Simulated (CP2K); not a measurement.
# Convergence study of the k-point mesh for AlN (P3m1, 4 atoms in the cell)

```
AlN
1.0
    3.09445     0.00000     0.00000
   -1.54723     2.67987     0.00000
    0.00000     0.00000     4.95510
Al N
2 2
Direct
  0.66667   0.33333   0.51009
  0.33333   0.66667   0.00000
  0.66667   0.33333   0.88200
  0.33333   0.66667   0.38200
```

Level of theory: CP2K with PBE, GPW, DZVP-MOLOPT-PBE-GTH basis, GTH-PBE potentials (POTENTIAL_UZH).

Base settings: CUTOFF = 400 Ry; REL_CUTOFF = 40 Ry; SMEAR/METHOD = FERMI_DIRAC; ELECTRONIC_TEMPERATURE = 580.23 K; KPOINTS/SCHEME = MONKHORST-PACK 4 4 2; GAMMA_CENTERED = T; XC_FUNCTIONAL = PBE; Al/BASIS_SET = DZVP-MOLOPT-PBE-GTH-q3; Al/POTENTIAL = GTH-PBE-q3; N/BASIS_SET = DZVP-MOLOPT-PBE-GTH-q5.

Moved along: GAMMA_CENTERED.

The second cell is the first with its lattice scaled by 0.98.

Only quantities that move along the ladder and can be compared are tabulated.

The starting cell has typed, rounded lattice constants, without a prior relaxation at this level. Its lattice was rescaled by up to half a per cent. One atom was moved a little off its site on purpose. Values carry the incompleteness of an atom-centred basis. In the base run, with a pressure of about 7 GPa the cell is away from its equilibrium volume at this level. In the base run, forces exceed 1 eV/Å.

| KPOINTS/SCHEME | free energy less the last step's (meV/atom) | energy of the compressed cell less the first (meV/atom) | pressure (GPa) | largest difference of a force vector from the last step's (eV/Å) | gap on the mesh (eV) |
|---|---|---|---|---|---|
| MONKHORST-PACK 2 2 1 | 249.64 | 52.85 | 6.97 | 0.425 | 4.639 |
| MONKHORST-PACK 2 2 2 | 317.03 | 56.25 | 7.89 | 0.386 | 4.608 |
| MONKHORST-PACK 3 3 2 | 48.18 | 52.45 | 6.91 | 0.077 | 4.653 |
| MONKHORST-PACK 4 4 2 | 8.48 | 51.81 | 6.75 | 0.019 | 4.666 |
| MONKHORST-PACK 4 4 3 | 8.51 | 51.90 | 6.78 | 0.018 | 4.666 |
| MONKHORST-PACK 5 5 3 | 2.06 | 51.91 | 6.78 | 0.004 | 4.668 |
| MONKHORST-PACK 6 6 3 | 0.80 | 51.93 | 6.79 | 0.001 | 4.669 |
| MONKHORST-PACK 6 6 4 | 0.35 | 51.92 | 6.79 | 0.001 | 4.669 |
| MONKHORST-PACK 7 7 4 | 0.08 | 51.93 | 6.79 | 0.000 | 4.670 |
| MONKHORST-PACK 8 8 4 | 0.02 | 51.93 | 6.79 | 0.000 | 4.670 |
| MONKHORST-PACK 9 9 5 | 0.01 | 51.93 | 6.79 | 0.000 | 4.670 |
| MONKHORST-PACK 10 10 5 | 0.00 | 51.93 | 6.79 | 0.000 | 4.670 |
| MONKHORST-PACK 11 11 6 | 0.00 | 51.93 | 6.79 | 0.000 | 4.670 |
| MONKHORST-PACK 13 13 7 | 0.00 | 51.93 | 6.79 | 0.000 | 4.670 |

Coarsest KPOINTS/SCHEME that holds the energy of the compressed cell less the first within 0.2 meV/atom of the last step, with all finer ones: MONKHORST-PACK 4 4 2; the step before is off by 0.52 meV/atom.

Coarsest KPOINTS/SCHEME that holds the pressure within 0.05 GPa of the last step, with all finer ones: MONKHORST-PACK 4 4 2; the step before is off by 0.12 GPa.

Coarsest KPOINTS/SCHEME that holds the free energy within 0.5 meV/atom of the last step, with all finer ones: MONKHORST-PACK 6 6 4; the step before is off by 0.80 meV/atom.

The energy difference between the two cells stays within 1 meV/atom of the last step's from MONKHORST-PACK 3 3 2 on, the total only from MONKHORST-PACK 6 6 3 on: much of the error is common to both cells and cancels.

Two neighbours can agree and both be off: MONKHORST-PACK 4 4 2 and MONKHORST-PACK 4 4 3 differ by 0.03 meV/atom in the free energy, yet lie about 8.5 meV/atom from the last step.
